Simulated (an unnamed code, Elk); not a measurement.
**How far do independent atoms describe AsO2F?**

Structure refinements treat a crystal as free atoms side by side. For a made-up structure of AsO2F (cell and positions from a PBEsol relaxation) the runs below show what the calculated density changes in F(hkl).

Program: Elk 11.2.3 (patched build). Level of theory: DFT, PBE, all-electron APW+lo, Dirac cores, scalar-relativistic bands, static density, no spin. Results are calculated unless marked as measured.

This account leaves out most program logs.

The structure was built from a prototype and need not be the compound's stable phase.

**1. The structure**

It takes space group Cm (No. 8, monoclinic). The conventional cell has a = 10.394 Å, b = 2.895 Å, c = 5.003 Å, α = 90.00°, β = 112.80°, γ = 90.00°. Nearest to As lie 3 O at 1.60 to 1.79 Å and 1 F at 1.71 Å. Nearest to F lie 1 As at 1.71 Å. Nearest to O lie 2 As at 1.79 Å. O has 1 As at 1.60 Å nearest. Farther neighbours and most contacts between anions are not listed.

**2. Ground state and structure factors**

An all-electron density is needed, since X-rays see the cores too. Task 0 finds the density and task 195 Fourier-transforms it; tshift is off so that phases refer to the origin typed.

File elk.in:

```
tasks
  0
  195

xctype
  20

spinpol
  .false.

rgkmax
  7.0

gmaxvr
  14.0

lmaxo
  7

lmaxapw
  8

swidth
  0.002

tshift
  .false.

ramdisk
  .false.

hmaxvr
  5.5

maxscl
  120

epspot
  1e-06

sppath
  './'

avec
  10.56956121496 -2.73547242836 -1.46446637343
  10.56956121496 2.73547242836 -1.46446637343
  -3.85619928524 0.00000000000 8.63238503028

atoms
  3
  'As.in'
  1
  0.9890284038 0.9890284038 0.9194465568   0.000000 0.000000 0.000000
  'F.in'
  1
  0.1496858442 0.1496858442 0.2606950855   0.000000 0.000000 0.000000
  'O.in'
  2
  0.4159025049 0.4159025049 -0.0113933907   0.000000 0.000000 0.000000
  0.9923832471 0.9923832471 0.6037517483   0.000000 0.000000 0.000000

ngridk
  8 8 5
```

Started as:

```sh
OMP_NUM_THREADS=4 elk
```

Wall time 10 min (4 threads of Arm Neoverse V2, shared host); peak memory 0.23 GiB.

SFACRHO.OUT:

```text

h k l indices transformed by vhmat matrix:
   1.000000000       0.000000000       0.000000000    
   0.000000000       1.000000000       0.000000000    
   0.000000000       0.000000000       1.000000000    

      h      k      l  multipl.   |H|            Re(F)            Im(F)           |F|

      0      0      0      1   0.0000000       58.000003      0.20509399E-15   58.000003    
      1      1      0      1  0.69403410       38.119379      -3.2495308       38.257633    
     -1     -1      0      1  0.69403410       38.119379       3.2495308       38.257633    
      1      1     -1      1  0.72092091       34.369518       11.724269       36.314215    
     -1     -1      1      1  0.72092091       34.369518      -11.724269       36.314215    
      0      0     -1      1  0.78329706       26.446191       11.031004       28.654565    
      0      0      1      1  0.78329706       26.446191      -11.031004       28.654565    
      2      2     -1      1   1.1786714       15.629356       11.517629       19.414751    
     -2     -2      1      1   1.1786714       15.629356      -11.517629       19.414751    
      0     -1      0      2   1.1997463       31.781611      -6.8242758       32.506023    
      1      0      0      2   1.1997463       31.781611       6.8242758       32.506023    
     -1     -1     -1      1   1.2925743       12.092574       26.925362       29.516190    
      1      1      1      1   1.2925743       12.092574      -26.925362       29.516190    
      0     -1      1      2   1.3286046       19.177028      -13.122586       23.237054    
      0      1     -1      2   1.3286046       19.177028       13.122586       23.237054    
     -1     -1      2      1   1.3359937       22.422902      -2.9609690       22.617557    
      1      1     -2      1   1.3359937       22.422902       2.9609690       22.617557    
     -2     -2      0      1   1.3880682       22.062684       16.868873       27.772665
```

Elk indexes on the primitive cell of elk.in and gives |H| = 4π sin θ/λ in inverse bohr. Below, one row stands for each form hkl of the conventional cell (m members, Friedel mates merged), F is for one primitive cell and the density is static (no thermal factor). Free-atom factors are Waasmaier and Kirfel's, and R is Σm||F|−|F'||/Σm|F|. Elk warned that it couldn't find a linearisation energy, which lowers the accuracy of some states in this run and its variants.

| hkl | m | sin θ/λ (Å⁻¹) | abs F, DFT | neutral atoms | diff. | abs of complex diff. |
| --- | --- | --- | --- | --- | --- | --- |
| 200 | 2 | 0.104 | 38.258 | 38.317 | -0.060 | 0.060 |
| 001 | 2 | 0.108 | 36.314 | 36.691 | -0.377 | 0.399 |
| 2 0 -1 | 2 | 0.118 | 28.655 | 29.071 | -0.416 | 0.426 |
| 201 | 2 | 0.177 | 19.415 | 19.603 | -0.188 | 0.366 |
| 110 | 4 | 0.180 | 32.506 | 32.570 | -0.064 | 0.300 |
| 4 0 -1 | 2 | 0.194 | 29.516 | 29.330 | +0.187 | 0.476 |
| 1 1 -1 | 4 | 0.200 | 23.237 | 23.429 | -0.192 | 0.440 |
| 2 0 -2 | 2 | 0.201 | 22.618 | 22.630 | -0.012 | 0.580 |
| 400 | 2 | 0.209 | 27.773 | 27.653 | +0.120 | 0.284 |
| 002 | 2 | 0.217 | 24.799 | 25.009 | -0.210 | 0.398 |
| 111 | 4 | 0.221 | 32.205 | 31.914 | +0.291 | 0.537 |
| 3 1 -1 | 4 | 0.230 | 12.444 | 12.723 | -0.279 | 0.362 |
| 310 | 4 | 0.233 | 23.776 | 23.754 | +0.023 | 0.273 |
| 4 0 -2 | 2 | 0.236 | 22.106 | 22.315 | -0.209 | 0.210 |
| 1 1 -2 | 4 | 0.266 | 26.038 | 26.080 | -0.042 | 0.075 |
| 401 | 2 | 0.270 | 12.766 | 12.940 | -0.173 | 0.174 |
| 3 1 -2 | 4 | 0.274 | 14.060 | 14.266 | -0.206 | 0.222 |
| 202 | 2 | 0.275 | 16.248 | 16.430 | -0.182 | 0.191 |

**3. The highest occupied states alone**

An energy window below the Fermi level keeps the highest occupied states, to see at which angles they scatter; shallow core shells can lie inside it and anion s states outside. No new self-consistency is needed.

Edit elk.in of step 2 so:

```diff
@@ -1,3 +1,2 @@
 tasks
-  0
   195
@@ -40,2 +39,5 @@
 
+wsfac
+  -0.424080 0.316910
+
 sppath
```

Started as:

```sh
OMP_NUM_THREADS=4 elk
```

Wall time 6.2 s (4 threads); peak memory 0.17 GiB.

States within 12 eV below the Fermi level hold 18.00 electrons; any levels below the window count with the cores. Their amplitudes can exceed the total, where window and core parts have opposite phase:

| hkl | sin θ/λ (Å⁻¹) | abs F, window | abs F, all |
| --- | --- | --- | --- |
| 200 | 0.104 | 6.298 | 38.258 |
| 001 | 0.108 | 5.248 | 36.314 |
| 2 0 -1 | 0.118 | 2.022 | 28.655 |
| 201 | 0.177 | 5.963 | 19.415 |
| 110 | 0.180 | 5.618 | 32.506 |
| 4 0 -1 | 0.194 | 7.234 | 29.516 |
| 1 1 -1 | 0.200 | 1.875 | 23.237 |
| 2 0 -2 | 0.201 | 8.802 | 22.618 |
| 400 | 0.209 | 5.124 | 27.773 |
| 002 | 0.217 | 4.041 | 24.799 |

**4. Another functional**

The difference from free atoms is small, so it is set against the change that PBEsol makes.

Edit elk.in of step 3 so:

```diff
@@ -1,2 +1,3 @@
 tasks
+  0
   195
@@ -4,3 +5,3 @@
 xctype
-  20
+  22
 
@@ -39,5 +40,2 @@
 
-wsfac
-  -0.424080 0.316910
-
 sppath
```

Started as:

```sh
OMP_NUM_THREADS=4 elk
```

Wall time 9.9 min (4 threads); peak memory 0.24 GiB; 40 min of CPU time.

**5. Basis size**

The basis and the expansions that go with it are enlarged, to see whether the differences are converged.

Edit elk.in of step 4 so:

```diff
@@ -5,3 +5,3 @@
 xctype
-  22
+  20
 
@@ -11,12 +11,12 @@
 rgkmax
-  7.0
+  8.5
 
 gmaxvr
-  14.0
+  18.0
 
 lmaxo
-  7
+  9
 
 lmaxapw
-  8
+  10
```

Started as:

```sh
OMP_NUM_THREADS=4 elk
```

Wall time 5.9 min (4 threads); peak memory 0.53 GiB.

The run was cut off at its time limit.

**6. A coarser k-mesh**

About half the k-points along each axis test the sampling.

Edit elk.in of step 5 so:

```diff
@@ -11,12 +11,12 @@
 rgkmax
-  8.5
+  7.0
 
 gmaxvr
-  18.0
+  14.0
 
 lmaxo
-  9
+  7
 
 lmaxapw
-  10
+  8
 
@@ -62,2 +62,2 @@
 ngridk
-  8 8 5
+  4 4 2
```

Started as:

```sh
OMP_NUM_THREADS=4 elk
```

Run time: 77 s. Hardware: 4 threads; peak memory 0.22 GiB; 4.6 min of CPU time.

Against the first run R = 0.00 %; the largest change is -0.004 at 020.

**7. Settings against the effect**

| run | R against the first run (%) | R against neutral atoms, low angle (%) | wall time |
| --- | --- | --- | --- |
| PBE, rgkmax 7 | 0.00 | 0.64 | 10 min |
| k-mesh 4×4×2 | 0.00 | 0.64 | 77 s |

**8. Summary of results**

```
R against neutral atoms, sin θ/λ < 0.3 Å⁻¹ : 0.64 %
R against neutral atoms, 0.3 to 0.59 Å⁻¹   : 0.33 %
```

What this shows: Independent neutral atoms miss the calculated amplitudes by R = 0.64 % below 0.3 Å⁻¹ and 0.33 % from there to 0.59 Å⁻¹; by shells, 0.83 % below 0.15 Å⁻¹ (3 forms), 0.61 % 0.15 to 0.3 (19 forms), 0.20 % 0.3 to 0.45 (47 forms), 0.42 % above 0.45 (80 forms). Bonding, aspherical density and the tables' own atoms all enter these figures, and the runs don't part them. The largest change of an amplitude is -0.42 electrons, at 2 0 -1. R counts amplitudes alone; phases shift too. The window's part falls from 18.0 electrons at the origin to at most 1.72 between 0.45 and 0.59 Å⁻¹, where compact states inside the window still scatter. Below 0.3 Å⁻¹ the changes that finished (k-mesh 4×4×2) move F by R = 0.00 % at most, against the 0.64 % that separates it from free atoms. The basis has no finished test. Part of the difference isn't bonding: the tables are fits to free atoms and ions calculated by other methods than this functional. Thermal motion, anomalous dispersion and extinction are left out.

[Logs are printed without paths, hosts, clocks, repeated set-up lines and the standing remarks that a program may print on its own settings, such as how far it seeks lower states.]

[Hosts, paths, dates, database ids (printed as entryN), source tags and the programs' standing remarks are cut or masked in the printed files.]
